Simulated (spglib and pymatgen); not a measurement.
Space group Fm-3m (No. 225); a = 8.623 Å, b = 8.623 Å, c = 8.623 Å, α = 90.00°, β = 90.00°, γ = 90.00°

```
atom  site  symmetry       x       y       z
----  ----  --------  ------  ------  ------
Ba      8c      -43m  0.2500  0.2500  0.2500
Sm      4a      m-3m  0.0000  0.0000  0.0000
Sb      4b      m-3m  0.5000  0.5000  0.5000
O      24e      4m.m  0.0000  0.0000  0.2660
```

Task: Describe the stacking of atomic layers parallel to (110) and the surface mesh of an ideal cut.

Result: Surface mesh 6.098 Å × 8.623 Å, angle 90.0°, area 52.58 Å². The stacking repeats (up to a lateral shift) every 3.049 Å. Layers (atoms within 0.1 Å grouped), per mesh:

```json
[
 {"layer": "1", "height (Å)": "0.00", "atoms": "Ba2 O2 Sb Sm", "formal charge": "+8", "gap to next (Å)": "1.43"},
 {"layer": "2", "height (Å)": "1.43", "atoms": "O2", "formal charge": "-4", "gap to next (Å)": "0.20"},
 {"layer": "3", "height (Å)": "1.62", "atoms": "O2", "formal charge": "-4", "gap to next (Å)": "1.43"}
]
```

With formal charges Ba +2, Sm +3, Sb +5, O -2: the layers are charged, but a repeat unit that starts at layer 3 has no dipole, Tasker type II (non-polar for that cut).

Coordinates from mp-6037 of the Materials Project (computed, not measured). By spglib and pymatgen, symprec 0.01 Å.
